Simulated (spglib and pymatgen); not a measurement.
## Cs₂RbLuCl₆ in Fm-3m

```cif
data_Cl24Cs8Lu4Rb4
_chemical_formula_sum 'Cs8 Rb4 Lu4 Cl24'
_space_group_name_H-M_alt 'Fm-3m'
_space_group_IT_number 225
_space_group_name_Hall '-F 4 2 3'
_cell_length_a 11.46666
_cell_length_b 11.46666
_cell_length_c 11.46666
_cell_angle_alpha 90.000
_cell_angle_beta 90.000
_cell_angle_gamma 90.000
loop_
_atom_site_label
_atom_site_type_symbol
_atom_site_symmetry_multiplicity
_atom_site_Wyckoff_symbol
_atom_site_fract_x
_atom_site_fract_y
_atom_site_fract_z
_atom_site_occupancy
Cs1 Cs 8 c 0.25000 0.25000 0.25000 1
Rb1 Rb 4 b 0.50000 0.50000 0.50000 1
Lu1 Lu 4 a 0.00000 0.00000 0.00000 1
Cl1 Cl 24 e 0.00000 0.00000 0.22541 1
```

**Question.** Do the factor-group analysis of the Γ-point phonons.

**Answer.** Point group m-3m, 10 atoms in the primitive cell, 30 modes. Γ = A1g + Eg + T1g + 2T2g + 5T1u + T2u. Acoustic: T1u. IR active: 4T1u. Raman active: A1g + Eg + 2T2g. Silent: T1g + T2u. (Labels as in phonopy's character tables, standard setting.)

Structure: Materials Project mp-1112515, relaxed with DFT. Analysis: spglib and pymatgen, 0.01 Å.
